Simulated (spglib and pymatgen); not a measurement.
Ti2Ni: one structure

A powder of Ti$_{2}$Ni is cubic.

Simulated powder pattern, Cu Kα, λ = 1.54184 Å (kinematic, ideal powder, no thermal factors, no anomalous dispersion; the 18 strongest lines at most, above 1 %, up to 2θ = 90°):

```tsv
2θ (°)	I/Imax (%)
13.64	11
27.48	8.8
31.84	2.7
34.78	3.6
39.25	26
41.74	100
45.64	27
47.86	5.4
48.58	9.3
56.72	3.1
58.63	3.6
63.56	7.3
71.15	23
72.85	7.2
77.31	3.7
77.86	7.1
86.03	14
88.73	3.5
```

Problem. What lattice and cell parameters give these lines?

Solution. Centring F, a = b = c = 11.2437 Å, α = β = γ = 90.00°. Lines: 13.64° (111), 27.48° (222), 31.84° (400), 34.78° (331), 39.25° (422), 41.74° (511)+(333), 45.64° (440), 47.86° (531), 48.58° (442), 56.72° (444), 58.63° (711)+(551), 63.56° (731)+(553), 71.15° (660)+(822), 72.85° (555)+(751), 77.31° (753)+(911), 77.86° (842), 86.03° (933)+(755), 88.73° (10 2 0)+(862). The structure behind the pattern has space group Fd-3m, origin choice 1 (No. 227); the lines alone need not fix it.

The structure is the DFT-relaxed one (GGA, GGA+U or r2SCAN) of Materials Project entry mp-1808. Analysis: spglib and pymatgen, 0.01 Å.
